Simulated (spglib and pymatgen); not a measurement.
Gd(Sn3Ru2)2 in I-42m

Space group I-42m (No. 121); a = 6.882 Å, b = 6.882 Å, c = 9.816 Å, α = 90.00°, β = 90.00°, γ = 90.00°

```json
[
 {"atom": "Gd", "site": "2b", "symmetry": "-42m", "x": "0.0000", "y": "0.0000", "z": "0.5000"},
 {"atom": "Sn", "site": "4c", "symmetry": "222.", "x": "0.0000", "y": "0.5000", "z": "0.0000"},
 {"atom": "Sn", "site": "8i", "symmetry": "..m", "x": "0.1750", "y": "0.1750", "z": "0.2059"},
 {"atom": "Ru", "site": "8i", "symmetry": "..m", "x": "0.3264", "y": "0.3264", "z": "0.4223"}
]
```

### Question
List all atoms of the conventional cell.

### Answer
22 atoms, in fractional coordinates:

| atom | x | y | z |
|---|---|---|---|
| Gd | 0.0000 | 0.0000 | 0.5000 |
| Gd | 0.5000 | 0.5000 | 0.0000 |
| Sn | 0.0000 | 0.5000 | 0.0000 |
| Sn | 0.0000 | 0.5000 | 0.5000 |
| Sn | 0.5000 | 0.0000 | 0.0000 |
| Sn | 0.5000 | 0.0000 | 0.5000 |
| Sn | 0.1750 | 0.1750 | 0.2059 |
| Sn | 0.1750 | 0.8250 | 0.7941 |
| Sn | 0.3250 | 0.3250 | 0.7059 |
| Sn | 0.3250 | 0.6750 | 0.2941 |
| Sn | 0.6750 | 0.3250 | 0.2941 |
| Sn | 0.6750 | 0.6750 | 0.7059 |
| Sn | 0.8250 | 0.1750 | 0.7941 |
| Sn | 0.8250 | 0.8250 | 0.2059 |
| Ru | 0.1736 | 0.1736 | 0.9223 |
| Ru | 0.1736 | 0.8264 | 0.0777 |
| Ru | 0.3264 | 0.3264 | 0.4223 |
| Ru | 0.3264 | 0.6736 | 0.5777 |
| Ru | 0.6736 | 0.3264 | 0.5777 |
| Ru | 0.6736 | 0.6736 | 0.4223 |
| Ru | 0.8264 | 0.1736 | 0.0777 |
| Ru | 0.8264 | 0.8264 | 0.9223 |

The structure is the DFT-relaxed one (GGA, GGA+U or r2SCAN) of Materials Project entry mp-21869. (spglib and pymatgen; tolerance 0.01 Å.)
